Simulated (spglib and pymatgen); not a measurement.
Space group C2/m (No. 12); a = 18.596 Å, b = 7.167 Å, c = 16.089 Å, α = 90.00°, β = 123.12°, γ = 90.00°

```csv
atom,site,symmetry,x,y,z
Rb,4i,m,0.3364,0.0000,0.1372
Rb,4i,m,0.2982,0.0000,0.6425
Ti,4g,2,0.0000,0.2754,0.0000
Ti,4h,2,0.5000,0.2802,0.5000
P,4i,m,0.3329,0.0000,0.4051
P,4i,m,0.0753,0.0000,0.9018
S,4i,m,0.3284,0.5000,0.1168
S,8j,1,0.3571,0.2343,0.3470
S,4i,m,0.0235,0.0000,0.4147
S,4i,m,0.4401,0.0000,0.5520
S,4i,m,0.1093,0.0000,0.0496
S,8j,1,0.0025,0.2328,0.1525
S,4i,m,0.1060,0.5000,0.0870
S,4i,m,0.2201,0.0000,0.3898
```

Question: Describe the stacking of atomic layers parallel to (010) and the surface mesh of an ideal cut.

Answer: Surface mesh 16.089 Å × 16.666 Å, angle 110.8°, area 250.60 Å². The stacking repeats (up to a lateral shift) every 3.583 Å. Layers (atoms within 0.1 Å grouped), per mesh:

```csv
layer,height (Å),atoms,gap to next (Å)
1,0.00,P4 Rb4 S12,1.65
2,1.65,Ti2 S4,0.29
3,1.94,S4 Ti2,1.65
```

The structure is the DFT-relaxed one (GGA, GGA+U or r2SCAN) of Materials Project entry mp-758985. (spglib and pymatgen; tolerance 0.01 Å.)
